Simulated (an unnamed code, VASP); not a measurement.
# NiClF (2H NiFCl monolayer) in two plane-wave programs

Wanted: the spread between two codes on one cell, functional and k mesh. Of the first pair: The structure shown is the start of the unnamed-code relaxation below; VASP solves that cell, so the two are compared at the walk's first step.

Calculated with the unnamed code; plane waves, with VASP 6.6.1 beside it; PBE, DFT+U.

### 1. Set-up

The cell holds 3 atoms: 1 Ni, 1 F and 1 Cl. Cell: a = 3.207 Å, b = 3.207 Å, c = 15.580 Å, α = 90.0°, β = 90.0°, γ = 120.0°. As first built, before any earlier steps moved the atoms or strained the cell (in the runner's words): own sheet built from covalent radii; start for a relaxation. Vacuum lies along c.

Structure file:

```cif
data_structure
_symmetry_space_group_name_H-M 'P 1'
_symmetry_Int_Tables_number 1
_cell_length_a 3.2075
_cell_length_b 3.2075
_cell_length_c 15.5800
_cell_angle_alpha 90.000
_cell_angle_beta 90.000
_cell_angle_gamma 120.000
_cell_volume 138.81
loop_
_atom_site_label
_atom_site_type_symbol
_atom_site_fract_x
_atom_site_fract_y
_atom_site_fract_z
_atom_site_occupancy
Ni1 Ni 0.00000 0.00000 0.51200 1
F2 F 0.33333 0.66667 0.58076 1
Cl3 Cl 0.33333 0.66667 0.40724 1
```

### 2. The unnamed code: relaxation, PBE, DFT+U

The unnamed code runs on its PAW soft_1 files.

The two programs are compared at the cell with which this relaxation starts, whose forces are those of its first step.

The input, input.yaml:

```yaml
crystal:
  lattice:
    - [3.2074712785, 0.0, 0.0]
    - [-1.6037356392, 2.7777516091, 0.0]
    - [0.0, 0.0, 15.58]
  atoms:
    - { symbol: Ni, position: [0.0, 0.0, 0.511998157], spin: 2.0 }
    - { symbol: F, position: [0.3333333333, 0.6666666667, 0.5807639817] }
    - { symbol: Cl, position: [0.3333333333, 0.6666666667, 0.4072378514] }
magnetization:
  spin_polarized: true
kpoints:
  mp_grid: { grid: [9, 9, 1] }
scf:
  occupations: { method: fermi_dirac, width: 0.05 }
  max_iter: 100
  lower_state_search: "off"
hamiltonian:
  xc: pbe
  hubbard:
    sites: [{ species: Ni, l: d, u_eff: 3.0 }]
    projectors: ortho-atomic
  pseudopotentials: { kind: paw, paw: { folder: soft_1 } }
relax:
  adjacent_minimum: "off"
  f_tol: 0.01
  max_steps: 60
  cell: { fix: [c, alpha, beta] }
```

Started as:

```
> dft run input.yaml --threads 4 --pin off --max-ram 10240MiB --backend cpu --events-out ev --progress --plain --runs-dir out
```

Numbers of over 12 decimals in the logs are rounded to 6 here.

The program printed:

```text
Engine: dft, aarch64-unknown-linux-gnu
Pseudopotentials: kind: paw
Pseudopotential: Ni, paw, valence charge 18, recommended cutoff 420 eV (normal), soft_1/Ni.paw
Pseudopotential: F, paw, valence charge 7, recommended cutoff 420 eV (normal), soft_1/F.paw
Pseudopotential: Cl, paw, valence charge 7, recommended cutoff 420 eV (normal), soft_1/Cl.paw
Functional definition: PBE
  parameter kappa = 0.804
  parameter beta = 0.066725
  exchange = pbe_x(kappa = kappa, mu = beta*pi^2/3)
  correlation = pbe_c(beta = beta)
Crystal: 3 atoms, lattice volume = 138.811 Å³
Basis set: ecut = 420 eV, 2765 PW (Γ), exchange–correlation on 48×48×216 points (8 copies of the dense FFT grid, shifted against one another)
Bands: 21, of which v1, the nominal top of the filled ones, is band 16 counted from 1 (15 counted from 0)
Symmetry: 6 space group operations
Space group: P3m1 (ITA 156), of the structure as read, at distance tolerance 5.2e-5 Å
Magnetic group: BNS 156.49 (UNI 1279), of the structure as read, at distance tolerance 5.2e-5 Å
k-points: 12 of 81 (time reversal used)
Non-local potential: Ni, projectors of the file, l = 0: 3, l = 1: 2, l = 2: 3, l = 3: 1
Non-local potential: F, projectors of the file, l = 0: 2, l = 1: 2, l = 2: 1
Non-local potential: Cl, projectors of the file, l = 0: 2, l = 1: 2, l = 2: 1
PAW form: soft (Blöchl's): semilocal exchange-correlation on the pseudo side does not see the compensation charge
PAW one-centre angular grid: Ni, 590 points (default); XC on 64 Gauss nodes
PAW one-centre angular grid: F, 110 points (default); XC on 64 Gauss nodes
PAW one-centre angular grid: Cl, 110 points (default); XC on 64 Gauss nodes
Initial density: superposition of atomic densities (neutral atoms: chi_scale 0, normalization atom)
Starting moments: Σ|m| = 2 μB on 1 of 3 sites
Initial wavefunctions: pseudopotential atomic-orbital guess
Functional: x = pbe(κ = 0.804, μ = 0.219515), c = pbe(β = 0.066725)
SCF iter   1: F=—  HF=-7725.827438 eV  |F-HF|=—  |Δ(HF+E_count)|=         —  Δρ=5.69e-2 (↑2.31e-2 ↓5.69e-2)  dr2=6.34e0  dr2_m=9.64e-1  M=1.782 μB ∫|m|=1.804 μB  β_m=0.30  ethr=3.10e-3  ⟨swp⟩=7.7  Hψ=2962  notcnv=0
preconditioner: auto → none  [metal: Δε(μ)=0.118 eV  Ē_g=12.414 eV  σ=0.050 eV  W_gap=0.47  n_scr=10 (ndim 8)  ℏωp=15.4 eV  f_vac=0.647  D(μ)=2.23/eV (n_scr^D=8)  sad-step TF]
SCF iter   2: F=—  HF=-7725.694157 eV  |F-HF|=—  |Δ(HF+E_count)|=   1.33e-1  Δρ=2.84e-2 (↑2.13e-2 ↓2.84e-2)  dr2=1.44e0  dr2_m=2.91e-1  M=2.000 μB ∫|m|=2.049 μB  β_m=0.30  ethr=3.10e-3  ⟨swp⟩=2.8  Hψ=1183  notcnv=0
SCF iter   3: F=—  HF=-7725.916982 eV  |F-HF|=—  |Δ(HF+E_count)|=   2.23e-1  Δρ=2.62e-2 (↑9.59e-3 ↓2.62e-2)  dr2=2.88e-1  dr2_m=3.05e-1  M=2.000 μB ∫|m|=2.046 μB  β_m=0.30  ethr=3.10e-3  ⟨swp⟩=2.3  Hψ=1046  notcnv=0
Mixer restart at iter 3: flushing history
spin-set hold released at iteration 3 (the charge has settled, or the pull on large starting moments outlasts its swing): the magnetisation degrees of freedom join the quasi-Newton model from the next iteration; the mixer history was flushed
SCF iter   4: F=—  HF=-7726.135494 eV  |F-HF|=—  |Δ(HF+E_count)|=   2.19e-1  Δρ=1.58e-2 (↑1.00e-2 ↓1.58e-2)  dr2=3.45e-1  dr2_m=9.60e-2  M=2.000 μB ∫|m|=2.055 μB  β_m=0.44  ethr=9.01e-4  ⟨swp⟩=2.5  Hψ=902  notcnv=0
SCF iter   5: F=—  HF=-7726.383587 eV  |F-HF|=—  |Δ(HF+E_count)|=   2.48e-1  Δρ=2.42e-2 (↑3.09e-3 ↓2.42e-2)  dr2=1.14e0  dr2_m=1.68e-1  M=1.998 μB ∫|m|=2.047 μB  β_m=0.38  ethr=9.01e-4  ⟨swp⟩=3.6  Hψ=1120  notcnv=0
SCF iter   6: F=—  HF=-7726.379600 eV  |F-HF|=—  |Δ(HF+E_count)|=   3.99e-3  Δρ=6.22e-3 (↑2.28e-3 ↓6.22e-3)  dr2=1.46e-1  dr2_m=1.11e-2  M=2.000 μB ∫|m|=2.061 μB  β_m=0.31  ethr=9.01e-4  ⟨swp⟩=3.4  Hψ=999  notcnv=0
SCF iter   7: F=—  HF=-7726.363179 eV  |F-HF|=—  |Δ(HF+E_count)|=   1.64e-2  Δρ=3.85e-3 (↑7.15e-4 ↓3.85e-3)  dr2=2.73e-2  dr2_m=5.89e-3  M=2.000 μB ∫|m|=2.062 μB  β_m=0.65  ethr=4.55e-4  ⟨swp⟩=2.1  Hψ=707  notcnv=0
SCF iter   8: F=—  HF=-7726.365321 eV  |F-HF|=—  |Δ(HF+E_count)|=   2.14e-3  Δρ=1.53e-3 (↑5.34e-4 ↓1.53e-3)  dr2=3.01e-3  dr2_m=5.22e-4  M=2.000 μB ∫|m|=2.061 μB  β_m=0.68  ethr=8.54e-5  ⟨swp⟩=2.4  Hψ=783  notcnv=0
SCF iter   9: F=—  HF=-7726.368215 eV  |F-HF|=—  |Δ(HF+E_count)|=   2.89e-3  Δρ=1.67e-3 (↑2.99e-4 ↓1.67e-3)  dr2=4.94e-3  dr2_m=7.47e-4  M=2.000 μB ∫|m|=2.059 μB  β_m=0.84  ethr=9.40e-6  ⟨swp⟩=2.2  Hψ=1061  notcnv=0
SCF iter  10: F=—  HF=-7726.374197 eV  |F-HF|=—  |Δ(HF+E_count)|=   5.98e-3  Δρ=1.79e-3 (↑7.37e-4 ↓1.79e-3)  dr2=1.41e-2  dr2_m=9.56e-4  M=2.000 μB ∫|m|=2.057 μB  β_m=0.28  ethr=9.40e-6  ⟨swp⟩=2.5  Hψ=1085  notcnv=0
SCF iter  11: F=—  HF=-7726.378627 eV  |F-HF|=—  |Δ(HF+E_count)|=   4.43e-3  Δρ=1.72e-3 (↑2.92e-4 ↓1.72e-3)  dr2=4.74e-3  dr2_m=8.12e-4  M=2.000 μB ∫|m|=2.054 μB  β_m=0.11  ethr=9.40e-6  ⟨swp⟩=2.0  Hψ=903  notcnv=0
[...]
SCF iter   8: F=-7726.466197 eV  HF=-7726.466197 eV  |F-HF|=2.57e-8  |Δ(HF+E_count)|=   5.46e-7  Δρ=4.26e-6 (↑2.79e-6 ↓4.26e-6)  dr2=4.21e-8  dr2_m=6.80e-9  M=2.000 μB ∫|m|=2.044 μB  ethr=1.88e-10  ⟨swp⟩=5.6  Hψ=2067  notcnv=0
SCF 4 converged in 8 iterations: F = -7726.466197 eV  dr2 = 4.21e-8
relax step   4: F+E_penalty+E_count = -7726.46619725 eV  Δ(F+E_penalty+E_count) = +1.930e-5 eV  max|allowed force component| = 1.462e-2 eV/Å  Δτ_max = 0.0033 Å  P = +0.010 GPa  Ω = 140.487 Å³  energy of the carried Pulay correction = -6.937e-4 eV  fix = [c, alpha, beta]  reactions: c +0.015 GPa  (8 SCF iters, dr2 threshold 6.02e-8 eV, accepted)
[...]
relax step   5: F+E_penalty+E_count = -7726.46621132 eV  Δ(F+E_penalty+E_count) = -1.406e-5 eV  max|allowed force component| = 5.217e-3 eV/Å  Δτ_max = 0.0015 Å  P = -0.016 GPa  Ω = 140.484 Å³  energy of the carried Pulay correction = -6.922e-4 eV  fix = [c, alpha, beta]  reactions: c -0.037 GPa  (6 SCF iters, dr2 threshold 1.34e-8 eV, accepted)
[...]
relax step   6: F+E_penalty+E_count = -7726.46687856 eV  Δ(F+E_penalty+E_count) = -6.672e-4 eV  max|allowed force component| = 5.242e-3 eV/Å  Δτ_max = 0.0000 Å  P = -0.007 GPa  Ω = 140.484 Å³  fix = [c, alpha, beta]  reactions: c -0.026 GPa  stress off target by 1.77e-3 GPa on what of the cell is left free  SCF on the basis re-selected at this cell (its energy is not comparable with the rows above)  (11 SCF iters)
basis re-selected at this cell: Δ(F+E_penalty+E_count) = -6.672e-4 eV, ΔP = +0.008 GPa vs the last step (what re-selecting the basis moved, of the pressure what is left beyond the Pulay correction that the steps carried, after the strain that the cell walked since its last selection, with what the two solves' SCF thresholds leave and, on support functions, any second-order correction that the steps lacked; it is no m [...]
SCF converged after 11 iterations
an eigenvalue changed by more than its tolerance at an iteration that met the thresholds in force, so the SCF went on 1 time: the last check found none over its tolerance
Magnetization: 2.0000 μB (17.0000 up, 15.0000 down)
Absolute magnetization: 2.0395 μB (∫|ρ↑−ρ↓|, with the PAW one-centre terms)
Spin contamination: 0.0024 ħ² per cell (⟨S²⟩ above its minimum at these occupations)
Per-site moments (μB) at R_I (Å): [(1.624773, 0.907494), (0.065830, 0.907494), (0.206082, 0.987165)]
Free energy (F): -7726.466879 eV
Harris-Foulkes:  -7726.466879 eV  (|F-HF|=5.55e-11)
Internal energy: -7726.466879 eV  (E = F + TS)
E sigma→0 (E₀):  -7726.466879 eV
Fermi energy:    -2.834800 eV
--- Per-component energies (eV) ---
  E_band       = -824.912052
  E_kinetic    = 678.281147
  E_local      = -20812.838160  (includes V_loc(G=0)·N_el)
  E_nonlocal   = 5.946805
  E_hartree    = 10171.907307
  E_xc         = -293.364772
  E_vxc        = -355.449955  (∫ρ·V_xc dr)
  E_hubbard    = 0.509137  (on-site DFT+U / exact-exchange correction)
  E_vhub       = -11.505605  (the Hubbard potential's part of the band-sum identity)
  E_paw        = -2520.783533  (= ΣΔE_a)
  E_vpaw       = -673.162359  (= ΣTr[D̂ρ^β])
  E_aug_tail   = 0.001684  (compensation charges beyond the density's cutoff)
  E_ewald      = 5043.873506
  E_smearing   = -0.000000  (= −TS)
  E_closure    = -0.000000  (closes the sum)
  Σ components = -7726.466879   (vs F -7726.466879, Δ=0.00e0)
--- Forces (eV/Å), atoms counted from 1 ---
  atom   1  Ni     0.00000000    -0.00000000    -0.00160503
  atom   2  F      0.00000000    -0.00000000    -0.00363724
  atom   3  Cl    -0.00000000     0.00000000     0.00524260
  max |Σ_I F_I| component: 3.31e-7 eV/Å
--- Stress (GPa, compression-positive) ---
        0.001774      -0.000000      -0.000000
        0.000000       0.001774       0.000000
       -0.000000       0.000000      -0.025608
  P = ⅓ Tr σ = -0.0074 GPa (-0.074 kbar)
Occupation matrices written to <dir>
--- Relaxed structure (5 steps of the walk, 5 accepted, 1 SCFs on fresh bases) ---
  F+E_penalty+E_count = -7726.46687856 eV   max|allowed force component| = 5.242e-3 eV/Å   (the final SCF, on the basis selected at the relaxed cell)
  cell:  # Å, volume = 140.4836 Å³
    - [3.226738, -2.904082967309784e-11, 0]
    - [-1.613369, 2.794437, 0]
    - [0, 0, 15.58]
  atoms:
    - { symbol: Ni, position: [-5.081048190819716e-19, -3.802364379341289e-17, 0.507102] }
    - { symbol: F, position: [0.333333, 0.666667, 0.582210] }
    - { symbol: Cl, position: [0.333333, 0.666667, 0.410687] }
```

Elapsed: 12 s, on 4 threads of Arm Neoverse V2, shared host; peak memory 0.44 GiB.

Reading the cycles: dr2 is the Hartree energy of the density residual (eV), the measure of convergence; HF is the Harris–Foulkes estimate of the energy, which meets the free energy F at convergence.

(Continued in part 2 of 2.)

[Lines on the potential files, build, host, timing and source positions are cut from VASP's logs without a mark.]

[Logs are printed without paths, hosts, clocks, repeated set-up lines and the standing remarks that a program may print on its own settings, such as how far it seeks lower states.]

[Hosts, paths, dates, database ids (printed as entryN), source tags and the programs' standing remarks are cut or masked in the printed files.]

[VASP runs that did not converge can be left out without a line of their own.]
